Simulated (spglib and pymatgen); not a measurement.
## Tb3TaO7: one structure

The cell below is in an arbitrary setting: basis, origin, orientation and order of atoms are not standard.

```xyz
22
Lattice="3.7632 5.2632 0.0000 3.7632 5.2632 -7.4598 -3.7632 5.2632 0.0000" Properties=species:S:1:pos:R:3 pbc="T T T"
O      0.2921     5.3548    -1.2525
O      5.5936    12.6096    -7.0316
O      4.2359    10.5591    -5.4830
O      1.8305     5.9422    -3.3017
O      3.1882     5.2959    -1.1205
O      0.4727     7.9927    -4.8504
O      1.8305     2.8421    -3.3017
O      3.3689     7.9338    -4.9824
O      0.2921     7.9338    -1.6210
O      1.8305    10.4464    -7.0316
O      5.5936     8.0011    -7.0316
O      3.3689     5.3548    -5.3509
O      1.8305    10.5507    -3.3017
O      3.1882     7.9927    -1.7531
Ta     1.8448     6.6443    -1.4368
Ta     1.8162     6.6443    -5.1667
Tb     1.5836    11.9075    -5.1667
Tb    -0.1821     9.4622    -3.2428
Tb     3.5811     9.0896    -7.0906
Tb     3.8430    14.3528    -6.9727
Tb    -1.6858     6.6443    -1.4368
Tb     3.8430     9.4622    -3.3606
```

Q: What is the symmetry of this crystal? Give space group, standard cell and sites.

A: Orthorhombic, point group 222, Pearson symbol oS44; the primitive cell holds 22 atoms. Sites, in one of the equivalent choices of origin:

Space group C222₁ (No. 20); a = 7.5263 Å, b = 10.5265 Å, c = 7.4598 Å, α = β = γ = 90.00°

| atom | site | symmetry | x | y | z |
|---|---|---|---|---|---|
| Tb | 8c | 1 | 0.2674 | 0.2677 | 0.2421 |
| Tb | 4a | 2.. | 0.4672 | 0.0000 | 0.0000 |
| Ta | 4a | 2.. | 0.9981 | 0.0000 | 0.0000 |
| O | 4b | .2. | 0.0000 | 0.0667 | 0.7500 |
| O | 4b | .2. | 0.0000 | 0.6388 | 0.2500 |
| O | 8c | 1 | 0.1804 | 0.1281 | 0.4576 |
| O | 4b | .2. | 0.0000 | 0.3711 | 0.2500 |
| O | 8c | 1 | 0.2044 | 0.1225 | 0.0247 |

The structure is the DFT-relaxed one (GGA, GGA+U or r2SCAN) of Materials Project entry mp-1101314. By spglib and pymatgen, symprec 0.01 Å.
